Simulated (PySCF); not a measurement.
Gas-phase reaction: 2 F2 + C2H6 + 3 C2H2 (acetylene) → 4 CH2CHF

Computed with PySCF (xtb for GFN2) and rigid-rotor harmonic-oscillator thermochemistry at 1 bar. † marks an energy on the PBE0/def2-TZVP geometry and frequencies; other levels use their own. MP2 and CCSD(T) freeze the core. All species are closed-shell singlets. MP2 isn't extrapolated to the basis-set limit. CCSD(T) isn't extrapolated to the basis-set limit.

CCSD(T)/def2-TZVPP† gives ΔH°(298 K) = -1171 kJ.

### Question
What do MP2/def2-SVP†, GFN2-xTB, HF/def2-TZVP† give?

### Answer
MP2/def2-SVP†: -1190 kJ; GFN2-xTB: -1056 kJ; HF/def2-TZVP†: -1271 kJ. For scale, ΔH°(298 K) is -1171 kJ at this level, -1210 kJ at ωB97M-V/def2-TZVP†, and runs from -1338 to -1056 kJ over the 20 levels computed.
